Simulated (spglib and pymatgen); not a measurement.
The cell below is in an arbitrary setting: basis, origin, orientation and order of atoms are not standard.

```
CELL_PARAMETERS angstrom
      4.07218    -4.34717     8.12124
      7.05234     6.13144    -2.31529
      4.35065     4.52138     3.35611
ATOMIC_POSITIONS crystal
  F  0.82564 0.63220 0.98127
  F  0.44504 0.75160 0.55217
  F  0.99358 0.37050 0.65900
  F  0.27710 0.59610 0.29164
  F  0.01734 0.11530 0.58879
  F  0.44504 0.33440 0.96937
  F  0.01734 0.11530 0.21585
  F  0.63020 0.22816 0.17587
  F  0.64048 0.73844 0.77477
  F  0.99358 0.81258 0.21692
  F  0.25334 0.85130 0.73479
  F  0.27710 0.15402 0.73372
  F  0.64048 0.73844 0.16045
  F  0.82564 0.21500 0.39847
  F  0.63020 0.22816 0.79019
  F  0.25334 0.85130 0.36185
  Na 0.94534 0.54330 0.75947
  Na 0.48520 0.08316 0.70053
  Na 0.78548 0.88344 0.25011
  Na 0.94534 0.54330 0.26117
  Na 0.32534 0.42330 0.68947
  Na 0.32534 0.42330 0.19117
  Ti 0.82828 0.92624 0.68591
  Ti 0.44240 0.04036 0.26473
```

Q: Reduce this cell to its standard setting and name the space group.

A: Orthorhombic, point group mmm, Pearson symbol oS48; the primitive cell holds 24 atoms. Sites, in one of the equivalent choices of origin:

Space group Cmcm (No. 63); a = 7.1158 Å, b = 13.6704 Å, c = 6.4851 Å, α = β = γ = 90.00°

```csv
atom,site,symmetry,x,y,z
Na,4c,m2m,0.0000,0.1749,0.2500
Na,8g,..m,0.2508,0.4050,0.2500
Ti,4c,m2m,0.0000,0.6535,0.2500
F,8g,..m,0.3135,0.0590,0.2500
F,8g,..m,0.3072,0.2474,0.2500
F,8f,m..,0.0000,0.3452,0.0414
F,8f,m..,0.0000,0.0709,0.5290
```

Structure: Materials Project mp-732175, relaxed with DFT. Worked out with spglib and pymatgen to 0.01 Å.
